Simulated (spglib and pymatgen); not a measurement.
**TlIn3 in I4/mmm**

Space group I4/mmm (No. 139); a = b = 4.8522 Å, c = 9.3022 Å, α = β = γ = 90.00°

| atom | site | symmetry | x | y | z |
|---|---|---|---|---|---|
| Tl | 2a | 4/mmm | 0.0000 | 0.0000 | 0.0000 |
| In | 4d | -4m2 | 0.0000 | 0.5000 | 0.2500 |
| In | 2b | 4/mmm | 0.0000 | 0.0000 | 0.5000 |

Decompose the zone-centre vibrations into irreducible representations and say which are IR or Raman active.

Point group 4/mmm, 4 atoms in the primitive cell, 12 modes. Γ = B1g + Eg + 3A2u + 3Eu. Acoustic: A2u + Eu. IR active: 2A2u + 2Eu. Raman active: B1g + Eg. Silent: none. (Labels as in phonopy's character tables, standard setting.)

Structure: Materials Project mp-1187742, relaxed with DFT. By spglib and pymatgen, symprec 0.01 Å.
